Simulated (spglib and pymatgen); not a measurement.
```
La2InGe2
1.0
    7.73718     0.00000     0.00000
    0.00000     7.73718     0.00000
    0.00000     0.00000     4.42862
La In Ge
4 2 4
Direct
  0.31938   0.81938   0.50000
  0.68062   0.18062   0.50000
  0.18062   0.31938   0.50000
  0.81938   0.68062   0.50000
  0.00000   0.00000   0.00000
  0.50000   0.50000   0.00000
  0.38490   0.11510   0.00000
  0.61510   0.88490   0.00000
  0.88490   0.38490   0.00000
  0.11510   0.61510   0.00000
```

Task: Give the reciprocal lattice vectors (with 2π) and the volume of the Brillouin zone.

Result: rows in 1/Å:
```
0.8121  0.0000  0.0000
0.0000  0.8121  0.0000
0.0000  0.0000  1.4188
```

Zone volume 0.9356 Å⁻³.

Task: How many irreducible k-points remain of a Γ-centred 3×3×5 mesh, with time reversal?

Result: 9 of 45.

Coordinates from mp-21288 of the Materials Project (computed, not measured). By spglib and pymatgen, symprec 0.01 Å.
